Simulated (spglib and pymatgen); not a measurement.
```yaml
crystal:
  lattice:
    - [4.17299, 0.00000, 0.00000]
    - [0.00000, 4.17299, 0.00000]
    - [0.00000, 0.00000, 4.17299]
  atoms:
    - { symbol: Dy, position: [0.00000, 0.00000, 0.00000] }
    - { symbol: B, position: [0.50000, 0.50000, 0.50000] }
    - { symbol: Rh, position: [0.00000, 0.50000, 0.50000] }
    - { symbol: Rh, position: [0.50000, 0.00000, 0.50000] }
    - { symbol: Rh, position: [0.50000, 0.50000, 0.00000] }
```

Task: Compute the reciprocal basis b1, b2, b3 (a_i·b_j = 2π δ_ij).

Result: rows in 1/Å:
```
1.5057  0.0000  0.0000
0.0000  1.5057  0.0000
0.0000  0.0000  1.5057
```

Zone volume 3.413 Å⁻³.

Task: How many irreducible k-points remain of a Γ-centred 11×11×11 mesh, with time reversal?

Result: 56 of 1331.

Structure: Materials Project mp-3183, relaxed with DFT. Analysis: spglib and pymatgen, 0.01 Å.
